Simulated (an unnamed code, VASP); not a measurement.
## GaO (Ga2O2 monolayer): VASP beside the unnamed code

One calculation is typed for both programs; each brings its own data sets. How far apart do they land? Of the first pair: The structure shown is the start of the unnamed-code relaxation below; VASP solves that cell, so the two are compared at the walk's first step.

Main program and level: unnamed code; plane waves, with VASP 6.6.1 beside it; LDA.

## (1) The starting structure

The cell holds 4 atoms: 2 O and 2 Ga. Cell: a = 2.980 Å, b = 2.980 Å, c = 39.200 Å, α = 90.0°, β = 90.0°, γ = 120.0°. Vacuum lies along c.

## (2) the unnamed code: relaxation, LDA

The unnamed code runs on its default PAW (the set named soft_2) files.

The two programs are compared at the cell with which this relaxation starts, whose forces are those of its first step.

input.yaml reads:

```yaml
crystal:
  lattice:
    - [2.9796, 0.0, 0.0]
    - [-1.4898, 2.5804092931, 0.0]
    - [0.0, 0.0, 39.1998328572]
  atoms:
    - { symbol: O, position: [0.3333333333, 0.6666666667, 0.4477059906] }
    - { symbol: Ga, position: [0.0, 0.0, 0.4688774183] }
    - { symbol: Ga, position: [0.0, 0.0, 0.5311225817] }
    - { symbol: O, position: [0.3333333333, 0.6666666667, 0.5522940094] }
  periodic: [true, true, false]
kpoints:
  mp_grid: { grid: [12, 12, 1] }
hamiltonian:
  xc: lda
scf:
  occupations: { method: fermi_dirac, width: 0.05 }
  convergence: { dr2_threshold: 1.0e-09 }
relax:
  f_tol: 0.004
  max_steps: 90
  cell: {}
output:
  write_potential: true
  write_density: true
  volumetric_format: npy
```

The run is started by

```sh
> dft run input.yaml --threads 4 --pin off --max-ram 6144MiB --backend cpu --events-out ev --progress --plain --runs-dir out
```

Numbers of over 12 decimals in the logs are rounded to 6 here.

The log of the run:

```text
Warning: relax.cell: scf.convergence.dr2_threshold = 1e-9 eV is looser than the 2.01201893027e-10 eV advised for a relaxation that steers and ends on the stress (1e-10 eV for each atom of the cell: 4, times the square of relax.cell.stress_2d_tol = 0.05 N/m over 14.1 Å (the atoms' height at the walk's start and 5 Å past either face), 3.546e-2 GPa, over a crystal's default 0.05). What an SCF threshold leaves in a stress goes as its square root, and in the free energy as the threshold itself, and one threshold admits the most on a small cell: [figures from the program's tests cut] Set scf.convergence.dr2_threshold to 2.01201893027e-10 eV or tighter. [rest of the remark cut]
Engine: dft, aarch64-unknown-linux-gnu
Pseudopotentials: kind: paw
Pseudopotential: O, paw, valence charge 6, recommended cutoff 420 eV (normal), O.paw
Pseudopotential: Ga, paw, valence charge 13, recommended cutoff 420 eV (normal), Ga.paw
Functional definition: SPW92
  exchange = slater_x
  correlation = pw_c
Crystal: 4 atoms, lattice volume = 301.391 Å³
Basis set: ecut = 420 eV, 5735 PW (Γ)
Bands: 23, of which v1, the nominal top of the filled ones, is band 19 counted from 1 (18 counted from 0)
Symmetry: 12 space group operations
Space group: P-6m2 (ITA 187), of the structure as read, at distance tolerance 6.7e-5 Å
k-points: 19 of 144 (time reversal used)
Non-local potential: O, projectors of the file, l = 0: 2, l = 1: 2, l = 2: 1
Non-local potential: Ga, projectors of the file, l = 0: 2, l = 1: 2, l = 2: 3, l = 3: 1
PAW form: soft (Blöchl's): semilocal exchange-correlation on the pseudo side does not see the compensation charge
PAW frozen core: O, regenerated for the run's functional, and the local potential with it (the file was generated under x = pbe(κ = 0.804, μ = 0.219515), c = pbe(β = 0.066725))
PAW frozen core: Ga, regenerated for the run's functional, and the local potential with it (the file was generated under x = pbe(κ = 0.804, μ = 0.219515), c = pbe(β = 0.066725))
PAW one-centre angular grid: O, 110 points (default); XC on 64 Gauss nodes
PAW one-centre angular grid: Ga, 590 points (default); XC on 64 Gauss nodes
Initial density: superposition of atomic densities (neutral atoms: chi_scale 0, normalization atom), corrected by the library's trained network
Initial wavefunctions: pseudopotential atomic-orbital guess
Functional: x = slater, c = lda
SCF iter   1: F=—  HF=-8525.237146 eV  |F-HF|=—  |Δ(HF+E_count)|=         —  Δρ=9.22e-3  dr2=2.65e-1  ethr=1.77e-3  ⟨swp⟩=12.6  Hψ=3142  notcnv=0
preconditioner: auto → Resta (q_TF=auto, 1.932 Å⁻¹)  ε∞=1.7  [insulator: Δε(μ)=2.179 eV  Ē_g=16.350 eV  σ=0.050 eV  W_gap=1.00  n_scr=24 (ndim 8)  ℏωp=13.2 eV  f_vac=0.817  D(μ)=0.00/eV (n_scr^D=0)  ε∞_Penn≈1.7  vacuum switching on, ρ_ref=1.9e-2 e/Å³]
SCF iter   2: F=—  HF=-8525.208606 eV  |F-HF|=—  |Δ(HF+E_count)|=   2.85e-2  Δρ=6.62e-3  dr2=1.36e-1  ethr=6.97e-4  ⟨swp⟩=3.5  Hψ=1132  notcnv=0
SCF iter   3: F=—  HF=-8525.178663 eV  |F-HF|=—  |Δ(HF+E_count)|=   2.99e-2  Δρ=1.16e-3  dr2=2.40e-3  ethr=3.59e-4  ⟨swp⟩=3.4  Hψ=846  notcnv=0
SCF iter   4: F=—  HF=-8525.178535 eV  |F-HF|=—  |Δ(HF+E_count)|=   1.28e-4  Δρ=3.05e-4  dr2=1.16e-4  ethr=6.30e-6  ⟨swp⟩=3.8  Hψ=1311  notcnv=0
SCF iter   5: F=—  HF=-8525.178615 eV  |F-HF|=—  |Δ(HF+E_count)|=   8.05e-5  Δρ=6.34e-5  dr2=6.27e-6  ethr=3.05e-7  ⟨swp⟩=3.7  Hψ=1142  notcnv=0
SCF iter   6: F=—  HF=-8525.178630 eV  |F-HF|=—  |Δ(HF+E_count)|=   1.53e-5  Δρ=1.62e-5  dr2=4.85e-7  ethr=1.65e-8  ⟨swp⟩=2.9  Hψ=1000  notcnv=0
SCF iter   7: F=—  HF=-8525.178642 eV  |F-HF|=—  |Δ(HF+E_count)|=   1.17e-5  Δρ=5.53e-6  dr2=5.81e-8  ethr=1.28e-9  ⟨swp⟩=3.2  Hψ=1041  notcnv=0
SCF iter   8: F=—  HF=-8525.178642 eV  |F-HF|=—  |Δ(HF+E_count)|=   2.25e-8  Δρ=1.14e-6  dr2=2.22e-9  ethr=1.53e-10  ⟨swp⟩=2.8  Hψ=991  notcnv=0
SCF iter   9: F=-8525.178642 eV  HF=-8525.178642 eV  |F-HF|=7.28e-12  |Δ(HF+E_count)|=   2.52e-9  Δρ=2.10e-7  dr2=8.49e-11  ethr=2.63e-12  ⟨swp⟩=11.9  Hψ=3780  notcnv=0
SCF 1 converged in 9 iterations: F = -8525.178642 eV  dr2 = 8.49e-11
  greatest PAW one-centre occupation: 0.996 electrons in one spin orbital (limit 2), on the Ga atom at site 2 (counted from 0), in its partial waves of l = 2
[...]
iter 1 solved again at ethr=7.10e-8 eV; its pass at ethr=3.10e-3 eV (dr2=2.70e-5 eV) is discarded
[...]
preconditioner: auto → Resta (q_TF=auto, 1.922 Å⁻¹)  ε∞=1.6  [insulator: Δε(μ)=1.853 eV  Ē_g=16.526 eV  σ=0.050 eV  W_gap=1.00  n_scr=22 (ndim 8)  ℏωp=13.0 eV  f_vac=0.822  D(μ)=0.00/eV (n_scr^D=0)  ε∞_Penn≈1.6  vacuum switching on, ρ_ref=2.0e-2 e/Å³]
[...]
SCF iter   4: F=—  HF=-8525.294104 eV  |F-HF|=—  |Δ(HF+E_count)|=   1.43e-5  Δρ=6.36e-6  dr2=4.60e-8  ethr=1.94e-9  ⟨swp⟩=3.1  Hψ=864  notcnv=0
SCF iter   5: F=—  HF=-8525.294104 eV  |F-HF|=—  |Δ(HF+E_count)|=   3.82e-9  Δρ=1.05e-6  dr2=1.74e-9  ethr=1.21e-10  ⟨swp⟩=3.5  Hψ=1080  notcnv=0
SCF iter   6: F=-8525.294104 eV  HF=-8525.294104 eV  |F-HF|=1.64e-10  |Δ(HF+E_count)|=  4.26e-10  Δρ=3.00e-7  dr2=1.73e-10  ethr=2.63e-12  ⟨swp⟩=10.5  Hψ=3424  notcnv=0
SCF 7 converged in 6 iterations: F = -8525.294104 eV  dr2 = 1.73e-10
relax step   7: F+E_penalty+E_count = -8525.29410396 eV  Δ(F+E_penalty+E_count) = +2.378e-4 eV  max|allowed force component| = 6.510e-4 eV/Å  Δτ_max = 0.0011 Å  P = +0.003 N/m  Ω = 310.498 Å³  energy of the carried Pulay correction = -2.875e-4 eV  fix = [c, alpha, beta]  reactions: c +0.000 N/m  (6 SCF iters, accepted)
iter 1 solved again at ethr=1.55e-7 eV; its pass at ethr=3.10e-3 eV (dr2=5.90e-5 eV) is discarded
SCF iter   1: F=—  HF=-8525.293183 eV  |F-HF|=—  |Δ(HF+E_count)|=         —  Δρ=6.04e-5  dr2=2.54e-7  ethr=1.55e-7  ⟨swp⟩=5.7  Hψ=4924  notcnv=0
preconditioner: auto → Resta (q_TF=auto, 1.922 Å⁻¹)  ε∞=1.6  [insulator: Δε(μ)=1.852 eV  Ē_g=16.519 eV  σ=0.050 eV  W_gap=1.00  n_scr=22 (ndim 8)  ℏωp=13.0 eV  f_vac=0.822  D(μ)=0.00/eV (n_scr^D=0)  ε∞_Penn≈1.6  vacuum switching on, ρ_ref=2.0e-2 e/Å³]
SCF iter   2: F=—  HF=-8525.293920 eV  |F-HF|=—  |Δ(HF+E_count)|=   7.37e-4  Δρ=3.02e-5  dr2=7.32e-8  ethr=6.67e-10  ⟨swp⟩=4.2  Hψ=1225  notcnv=0
SCF iter   3: F=—  HF=-8525.294373 eV  |F-HF|=—  |Δ(HF+E_count)|=   4.52e-4  Δρ=6.85e-6  dr2=6.94e-8  ethr=1.93e-10  ⟨swp⟩=3.6  Hψ=978  notcnv=0
iter 4 met the thresholds in force, and the SCF goes on: an eigenvalue changes by 3.64 meV, over its tolerance of 1.20 meV (output.eigenvalues, Limitations)
SCF iter   4: F=-8525.294420 eV  HF=-8525.294418 eV  |F-HF|=2.45e-6  |Δ(HF+E_count)|=   4.50e-5  Δρ=6.49e-7  dr2=7.00e-10  ethr=2.63e-12  ⟨swp⟩=16.0  Hψ=4844  notcnv=0
SCF iter   5: F=-8525.294420 eV  HF=-8525.294420 eV  |F-HF|=2.86e-7  |Δ(HF+E_count)|=   2.16e-6  Δρ=2.02e-7  dr2=1.34e-10  ethr=1.84e-12  ⟨swp⟩=10.1  Hψ=3483  notcnv=0
SCF 8 converged in 5 iterations: F = -8525.294420 eV  dr2 = 1.34e-10
relax step   8: F+E_penalty+E_count = -8525.29442004 eV  Δ(F+E_penalty+E_count) = -3.161e-4 eV  max|allowed force component| = 5.798e-4 eV/Å  Δτ_max = 0.0000 Å  P = +0.007 N/m  Ω = 310.498 Å³  fix = [c, alpha, beta]  reactions: c +0.000 N/m  stress off target by 6.64e-3 N/m on what of the cell is left free  SCF on the basis re-selected at this cell (its energy is not comparable with the rows above)  (5 SCF iters)
basis re-selected at this cell: Δ(F+E_penalty+E_count) = -3.161e-4 eV, ΔP = +0.004 N/m vs the last step (what re-selecting the basis moved, of the pressure what is left beyond the Pulay correction that the steps carried, after the strain that the cell walked since its last selection, with what the two solves' SCF thresholds leave and, on support functions, any second-order correction that the steps lacked; it is no m [...]
WARN: The output density's exchange-correlation potential varies sharply where the density is thin. Do not read a vacuum level from v_tot or v_xc, or from such a field of the output density. On a cell that repeats whose density bears no net charge and no dipole along the vacuum's axis use v_es (v_loc + v_h of the components); under efield.dipole_correction with no amplitude use v_es + v_field, which holds any externa [...]
SCF converged after 5 iterations
an eigenvalue changed by more than its tolerance at an iteration that met the thresholds in force, so the SCF went on 1 time: the last check found none over its tolerance
Free energy (F): -8525.294420 eV
Harris-Foulkes:  -8525.294420 eV  (|F-HF|=2.86e-7)
Internal energy: -8525.294420 eV  (E = F + TS)
E sigma→0 (E₀):  -8525.294420 eV
Fermi energy:    -6.210393 eV
--- Per-component energies (eV) ---
  E_band       = -666.829929
  E_kinetic    = 581.546248
  E_local      = -136666.322737  (includes V_loc(G=0)·N_el)
  E_nonlocal   = 960.769959
  E_hartree    = 67836.476955
  E_xc         = -281.220320
  E_vxc        = -302.109835  (∫ρ·V_xc dr)
  E_paw        = -4127.253062  (= ΣΔE_a)
  E_vpaw       = -913.674877  (= ΣTr[D̂ρ^β])
  E_aug_tail   = 0.004744  (compensation charges beyond the density's cutoff)
  E_ewald      = 63167.052991
  E_core_change = 3.650803  (= ΣΔE_core)
  E_smearing   = -0.000000  (= −TS)
  E_closure    = -0.000000  (closes the sum)
  Σ components = -8525.294420   (vs F -8525.294420, Δ=0.00e0)
--- Forces (eV/Å), atoms counted from 1 ---
  atom   1  O      0.00000000     0.00000000    -0.00017431
  atom   2  Ga     0.00000000    -0.00000000    -0.00057977
  atom   3  Ga     0.00000000    -0.00000000     0.00057977
  atom   4  O      0.00000000     0.00000000     0.00017431
  max |Σ_I F_I| component: 1.67e-16 eV/Å
--- 2D stress c σ (N/m, compression-positive) ---
        0.006638      -0.000000       0.000000
        0.000000       0.006638       0.000000
        0.000000       0.000000       0.000000
  P = ½ c Tr σ = 0.0066 N/m
--- Band table (eV; the first three rows and the last of 19) ---
  k-point 0: bands = [... 15 lower, -9.2915, -9.2493, -9.2493, -7.8782, -5.3672, -2.4536, -0.2970, -0.1658]
  k-point 1: bands = [... 15 lower, -9.6435, -9.3789, -9.3296, -7.7254, -4.9563, -2.1768, -0.1702, -0.0087]
  k-point 2: bands = [... 15 lower, -10.1666, -9.6126, -9.5442, -7.5002, -4.0746, -1.5773, 0.1890, 0.4593]
  k-point 18: bands = [... 15 lower, -12.2052, -9.9189, -9.4498, -7.2188, -3.4479, -1.3684, -0.0602, 0.8694]
--- Relaxed structure (6 steps of the walk, 6 accepted, 2 SCFs on fresh bases) ---
  F+E_penalty+E_count = -8525.29442004 eV   max|allowed force component| = 5.798e-4 eV/Å   (the final SCF, on the basis selected at the relaxed cell)
  cell:  # Å, volume = 310.4984 Å³
    - [3.024282, 0.0, 0.0]
    - [-1.512141, 2.619105, 0.0]
    - [0.0, 0.0, 39.1998328572]
  atoms:
    - { symbol: O, position: [0.333333, 0.666667, 0.450420] }
    - { symbol: Ga, position: [0, -3.700743415524894e-17, 0.468824] }
    - { symbol: Ga, position: [0, -3.700743415524894e-17, 0.531176] }
    - { symbol: O, position: [0.333333, 0.666667, 0.549580] }
```

The job ended after 28 s (4 threads of Arm Neoverse V2, shared host; peak memory 0.57 GiB).

## (3) VASP: single point, LDA, start cell, pair 1

The same cell, functional (in two slightly different forms), mesh and smearing now go to VASP, with its own data sets.

Lines of VASP's logs that name or quote its potential files are left out.

INCAR reads:

```
SYSTEM = GaO
PREC = Accurate
ENCUT = 520
EDIFF = 1E-06
NELM = 120
ISMEAR = -1
SIGMA = 0.05
LREAL = .FALSE.
ALGO = Normal
GGA = PW92
NBANDS = 25
LORBIT = 11
LWAVE = .FALSE.
LCHARG = .FALSE.
ISIF = 2
LDIPOL = .TRUE.
IDIPOL = 3
DIPOL = 0.5 0.5 0.5
LVHAR = .TRUE.
LASPH = .TRUE.
GGA_COMPAT = .FALSE.
EFERMI = MIDGAP
NELMDL = -8
```

POSCAR reads:

```
GaO
1.0
    2.9796000000      0.0000000000      0.0000000000
   -1.4898000000      2.5804090000      0.0000000000
    0.0000000000      0.0000000000     39.1998330000
O Ga
2 2
Direct
    0.3333333979      0.6666667958      0.4477059890
    0.3333333979      0.6666667958      0.5522940110
    0.0000000646      0.0000001291      0.4688774184
    0.0000000646      0.0000001291      0.5311225816
```

KPOINTS reads:

```
Automatic mesh
0
Gamma
12 12 1
0 0 0
```

The projector-augmented-wave data sets are O and Ga_d (LDA family, release 64).

The run is started by

```sh
> mpirun -np 1 vasp_std
```

The log of the run:

```text
[banner, memory and clock lines left out]
running    1 mpi-ranks, on    1 nodes
 distrk:  each k-point on    1 cores,    1 groups
 distr:  one band on    1 cores,    1 groups

 POSCAR found type information on POSCAR O Ga
 POSCAR found :  2 types and       4 ions
|                                                                             |
|               ----> ADVICE to this user running VASP <----                  |
|                                                                             |
|     You enforced a specific xc type in the INCAR file but a different       |
|     [... a line on the potential file left out ...]
|     I HOPE YOU KNOW WHAT YOU ARE DOING!                                     |
|                                                                             |

 LDA part: xc-table for (Slater(with rela. corr.)+PW92), standard interpolation
 POSCAR, INCAR and KPOINTS ok, starting setup
 FFT: planning ... GRIDC
 FFT: planning ... GRID_SOFT
 FFT: planning ... GRID
 WAVECAR not read
 entering main loop
       N       E                     dE             d eps       ncg     rms          rms(c)
DAV:   1     0.304010353594E+03    0.30401E+03   -0.17549E+04  1118   0.139E+03
DAV:   2     0.264135584643E+02   -0.27760E+03   -0.26636E+03  1312   0.316E+02
DAV:   3    -0.252492727697E+02   -0.51663E+02   -0.51257E+02  1190   0.138E+02
DAV:   4    -0.274384317044E+02   -0.21892E+01   -0.21839E+01  1444   0.347E+01
DAV:   5    -0.274620646679E+02   -0.23633E-01   -0.23619E-01  1228   0.329E+00
DAV:   6    -0.274628898631E+02   -0.82520E-03   -0.82513E-03  1460   0.609E-01
DAV:   7    -0.274628968540E+02   -0.69910E-05   -0.69903E-05  1276   0.551E-02
DAV:   8    -0.274628970732E+02   -0.21921E-06   -0.21953E-06  1028   0.106E-02    0.102E+01
DAV:   9    -0.245261431767E+02    0.29368E+01   -0.14436E+01  1666   0.484E+01    0.397E+00
DAV:  10    -0.244370655590E+02    0.89078E-01   -0.13678E+00  1126   0.106E+01    0.229E+00
DAV:  11    -0.243931983687E+02    0.43867E-01   -0.42943E-01  1308   0.462E+00    0.888E-01
DAV:  12    -0.243780041297E+02    0.15194E-01   -0.64126E-02  1380   0.313E+00    0.186E-01
DAV:  13    -0.243781864202E+02   -0.18229E-03   -0.93763E-03  1170   0.815E-01    0.509E-02
DAV:  14    -0.243783323089E+02   -0.14589E-03   -0.12112E-03  1300   0.338E-01    0.651E-02
[...]
DAV:  19    -0.243788429485E+02   -0.43478E-04   -0.17784E-05  1481   0.365E-02    0.477E-03
DAV:  20    -0.243788697160E+02   -0.26767E-04   -0.20799E-06  1047   0.920E-03    0.401E-03
DAV:  21    -0.243788825059E+02   -0.12790E-04   -0.61528E-07   845   0.777E-03    0.230E-03
DAV:  22    -0.243788949660E+02   -0.12460E-04   -0.15345E-06   890   0.710E-03    0.851E-04
DAV:  23    -0.243788983937E+02   -0.34277E-05   -0.19268E-07   906   0.453E-03    0.834E-04
DAV:  24    -0.243788997646E+02   -0.13709E-05   -0.51154E-08   910   0.163E-03    0.298E-04
DAV:  25    -0.243789011734E+02   -0.14088E-05   -0.54535E-08   802   0.168E-03    0.184E-04
DAV:  26    -0.243789014561E+02   -0.28269E-06   -0.90478E-09   824   0.810E-04
   1 F= -.24378901E+02 E0= -.24378901E+02  d E =-.106737E-09
```

Hardware: 1 MPI rank of AMD EPYC 9R14 (Zen 4), shared host.

(Part 1 of 2 ends here.)

[Lines on the potential files, build, host, timing and source positions are cut from VASP's logs without a mark.]

[Logs are printed without paths, hosts, clocks, repeated set-up lines and the standing remarks that a program may print on its own settings, such as how far it seeks lower states.]

[Hosts, paths, dates, database ids (printed as entryN), source tags and the programs' standing remarks are cut or masked in the printed files.]

[VASP runs that did not converge can be left out without a line of their own.]
